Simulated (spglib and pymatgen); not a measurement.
```cif
data_Al8Eu4Ge4
_chemical_formula_sum 'Eu4 Al8 Ge4'
_space_group_name_H-M_alt 'Pnma'
_space_group_IT_number 62
_space_group_name_Hall '-P 2ac 2n'
_cell_length_a 7.22907
_cell_length_b 4.27852
_cell_length_c 11.19203
_cell_angle_alpha 90.000
_cell_angle_beta 90.000
_cell_angle_gamma 90.000
loop_
_atom_site_label
_atom_site_type_symbol
_atom_site_symmetry_multiplicity
_atom_site_Wyckoff_symbol
_atom_site_fract_x
_atom_site_fract_y
_atom_site_fract_z
_atom_site_occupancy
Eu1 Eu 4 c 0.35479 0.25000 0.36047 1
Al1 Al 4 c 0.02760 0.75000 0.34366 1
Al2 Al 4 c 0.35013 0.25000 0.06314 1
Ge1 Ge 4 c 0.17328 0.75000 0.14156 1
```

### Question
List the strongest reflections for Cu Kα radiation (λ = 1.54184 Å).

### Answer
Simulated powder pattern, Cu Kα, λ = 1.54184 Å (kinematic, ideal powder, no thermal factors, no anomalous dispersion; the 30 strongest lines at most, above 1 %, up to 2θ = 90°):

| 2θ (°) | d (Å) | I/Imax (%) | hkl |
|---|---|---|---|
| 14.59 | 6.072 | 28 | (101) |
| 20.07 | 4.425 | 8.7 | (102) |
| 22.24 | 3.996 | 8.7 | (011) |
| 24.63 | 3.615 | 6.8 | (200) |
| 25.47 | 3.498 | 57 | (111) |
| 25.90 | 3.440 | 13 | (201) |
| 26.89 | 3.315 | 23 | (103) |
| 29.03 | 3.076 | 22 | (112) |
| 31.82 | 2.812 | 6.4 | (013) |
| 31.99 | 2.798 | 46 | (004) |
| 32.43 | 2.761 | 100 | (210) |
| 34.22 | 2.621 | 82 | (113) |
| 38.20 | 2.356 | 17 | (301) |
| 42.25 | 2.139 | 32 | (020) |
| 44.77 | 2.024 | 33 | (303) |
| 46.19 | 1.965 | 51 | (214) |
| 50.79 | 1.798 | 8.1 | (123) |
| 53.95 | 1.699 | 21 | (024) |
| 55.17 | 1.665 | 7.5 | (410) |
| 55.83 | 1.647 | 8.2 | (411) |
| 58.26 | 1.584 | 9.9 | (321) |
| 63.25 | 1.470 | 23 | (323) |
| 63.43 | 1.467 | 20 | (117) |
| 65.21 | 1.431 | 6.5 | (414) |
| 70.71 | 1.332 | 11 | (307) |
| 71.06 | 1.327 | 10 | (230) |
| 72.09 | 1.310 | 9.2 | (133) |
| 73.68 | 1.286 | 14 | (513) |
| 80.05 | 1.199 | 10.0 | (234) |
| 85.95 | 1.131 | 14 | (327) |

The structure is the DFT-relaxed one (GGA, GGA+U or r2SCAN) of Materials Project entry mp-1190090. Analysis: spglib and pymatgen, 0.01 Å.
